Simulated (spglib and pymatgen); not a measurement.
**Zr₂(Co₇B₂)₃ in Fm-3m**

```cif
data_B24Co84Zr8
_chemical_formula_sum 'Zr8 Co84 B24'
_space_group_name_H-M_alt 'Fm-3m'
_space_group_IT_number 225
_space_group_name_Hall '-F 4 2 3'
_cell_length_a 10.59629
_cell_length_b 10.59629
_cell_length_c 10.59629
_cell_angle_alpha 90.000
_cell_angle_beta 90.000
_cell_angle_gamma 90.000
loop_
_atom_site_label
_atom_site_type_symbol
_atom_site_symmetry_multiplicity
_atom_site_Wyckoff_symbol
_atom_site_fract_x
_atom_site_fract_y
_atom_site_fract_z
_atom_site_occupancy
Zr1 Zr 8 c 0.25000 0.25000 0.25000 1
Co1 Co 4 a 0.00000 0.00000 0.00000 1
Co2 Co 32 f 0.38591 0.38591 0.38591 1
Co3 Co 48 h 0.00000 0.16831 0.16831 1
B1 B 24 e 0.00000 0.00000 0.27362 1
```

Task: Decompose the zone-centre vibrations into irreducible representations and say which are IR or Raman active.

Result: Point group m-3m, 29 atoms in the primitive cell, 87 modes. Γ = 3A1g + A2g + 4Eg + 4T1g + 6T2g + 2A2u + 2Eu + 9T1u + 4T2u. Acoustic: T1u. IR active: 8T1u. Raman active: 3A1g + 4Eg + 6T2g. Silent: A2g + 4T1g + 2A2u + 2Eu + 4T2u. (Labels as in phonopy's character tables, standard setting.)

Coordinates from mp-541854 of the Materials Project (computed, not measured). Analysis: spglib and pymatgen, 0.01 Å.
